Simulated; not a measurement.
CHAlFO, SMILES `O=[CH][Al-][F]` (lower singlet; O–C–Al–F torsion 115°) (charge -1, multiplicity 1). This singlet lies 0.91 eV below the relaxed triplet at the level frozen-core CCSD(T)/aug-cc-pVTZ // PBE0-D3(BJ)/def2-TZVPD.

The numbers are results of frozen-core fic-MRCISD+Q@CASSCF(6e,6o)/aug-cc-pVTZ // PBE0-D3(BJ)/def2-TZVPD, not measurements.

Input for the program:
```yaml
crystal:
  periodic: [false, false, false]
  atoms:
    - { symbol: O, position_ang: [-1.555419, 0.928774, 0.0234] }
    - { symbol: C, position_ang: [-0.708103, 0.050686, 0.066782] }
    - { symbol: Al, position_ang: [1.260767, 0.125773, 0.854081] }
    - { symbol: F, position_ang: [2.07553, -0.121614, -0.648363] }
    - { symbol: H, position_ang: [-1.072776, -0.983619, -0.295899] }
basis:
  gaussian: { orbitals: aug-cc-pVTZ }
correlation:
  method: fic_mrcisd_q
  active_space: { window: { electrons: 6, orbitals: 6 } }
total_charge: -1
```

Output:

```
Functional definition: HF
1283 factors; integrals over basis functions are off by at most 1.1e-3 eV
mean field evaluation 1: about -12374.5100 eV, gradient 2.0e1 eV
mean field evaluation 2: about -12374.6395 eV, gradient 2.0e1 eV
mean field evaluation 4: about -12376.0289 eV, gradient 3.7e0 eV
mean field evaluation 8: about -12376.0900 eV, gradient 3.9e-1 eV
mean field evaluation 16: about -12376.0920 eV, gradient 2.6e-6 eV
mean field -12376.09196999 eV, -454.8129910806 hartree, gradient 2.6e-6 eV, S^2 0.000000; 1 other end points of the search recorded, 0 dependent functions left out; unrestricted orbitals would lower it
reference -12376.09196999 eV, -454.8129910806 hartree; 19, 19 occupied and 192, 192 virtual orbitals, 1283 factors
state -12379.00869471 eV, -454.9201787372 hartree
contracted CI cycle   1: correlation 0.00000000 eV, 0.0000000000 hartree, residual 5.36e1 eV
contracted CI cycle   2: correlation -15.01059861 eV, -0.5516293245 hartree, residual 7.88e0 eV
contracted CI cycle   3: correlation -15.45397072 eV, -0.5679229488 hartree, residual 1.75e0 eV
contracted CI cycle   4: correlation -15.48210046 eV, -0.5689566977 hartree, residual 5.76e-1 eV
contracted CI cycle   5: correlation -15.48519192 eV, -0.5690703067 hartree, residual 1.90e-1 eV
contracted CI cycle   6: correlation -15.48550501 eV, -0.5690818126 hartree, residual 7.04e-2 eV
contracted CI cycle   7: correlation -15.48554547 eV, -0.5690832996 hartree, residual 2.76e-2 eV
contracted CI cycle   8: correlation -15.48555204 eV, -0.5690835411 hartree, residual 1.01e-2 eV
contracted CI cycle   9: correlation -15.48555297 eV, -0.5690835750 hartree, residual 4.15e-3 eV
contracted CI cycle  10: correlation -15.48555312 eV, -0.5690835806 hartree, residual 1.64e-3 eV
state -12379.00869471 eV, -454.9201787372 hartree; corrected -12396.51888192 eV, -455.5636662483 hartree
state -12378.49757904 eV, -454.9013955827 hartree
contracted CI cycle   1: correlation 0.00000000 eV, 0.0000000000 hartree, residual 5.43e1 eV
contracted CI cycle   2: correlation -15.36405437 eV, -0.5646185838 hartree, residual 7.99e0 eV
contracted CI cycle   3: correlation -15.82177623 eV, -0.5814395522 hartree, residual 1.67e0 eV
contracted CI cycle   4: correlation -15.84735224 eV, -0.5823794533 hartree, residual 5.27e-1 eV
contracted CI cycle   5: correlation -15.85002058 eV, -0.5824775126 hartree, residual 1.74e-1 eV
contracted CI cycle   6: correlation -15.85032287 eV, -0.5824886216 hartree, residual 6.76e-2 eV
contracted CI cycle   7: correlation -15.85036934 eV, -0.5824903296 hartree, residual 2.83e-2 eV
contracted CI cycle   8: correlation -15.85037756 eV, -0.5824906316 hartree, residual 1.16e-2 eV
contracted CI cycle   9: correlation -15.85037899 eV, -0.5824906842 hartree, residual 5.12e-3 eV
contracted CI cycle  10: correlation -15.85037927 eV, -0.5824906945 hartree, residual 2.22e-3 eV
state -12378.49757904 eV, -454.9013955827 hartree; corrected -12396.44745954 eV, -455.5610415244 hartree
state -12379.00869471 eV, -454.9201787372 hartree; corrected -12396.51888192 eV, -455.5636662483 hartree
2 active orbitals were swapped for others, from the solution at -12378.49754950 eV, -454.9013944971 hartree to that at -12379.00867074 eV, -454.9201778563 hartree; typed "places" are swapped only where nearly empty or full, and so, without "given_window_search", are "orbital_numbers", "shells" and a window whose orbitals a file names under [Active]
Total energy: -12396.51888192 eV, -455.5636662483 hartree
```
